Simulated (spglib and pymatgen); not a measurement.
Space group R-3, hexagonal axes (No. 148); a = b = 5.406 Å, c = 16.305 Å, α = β = 90.00°, γ = 120.00°

```
atom  site  symmetry       x       y       z
----  ----  --------  ------  ------  ------
Zn      6c        3.  0.0000  0.0000  0.3406
Ag      6c        3.  0.0000  0.0000  0.1431
F      18f         1  0.0445  0.3231  0.2634
```

Problem. With the formal charges Zn +2, Ag +1, F -1, give the electrostatic site potentials and the Ewald energy per formula unit.

Solution. Ewald energy -44.13 eV per ZnAgF3 (-4258 kJ/mol). Potentials: Zn (6c) -21.04 V, Ag (6c) -10.46 V, F (18f) 11.91 V (zero of potential: the cell average). This is the point-charge term alone, without repulsion, polarisation or covalency.

The structure is the DFT-relaxed one (GGA, GGA+U or r2SCAN) of Materials Project entry mp-998537. (spglib and pymatgen; tolerance 0.01 Å.)
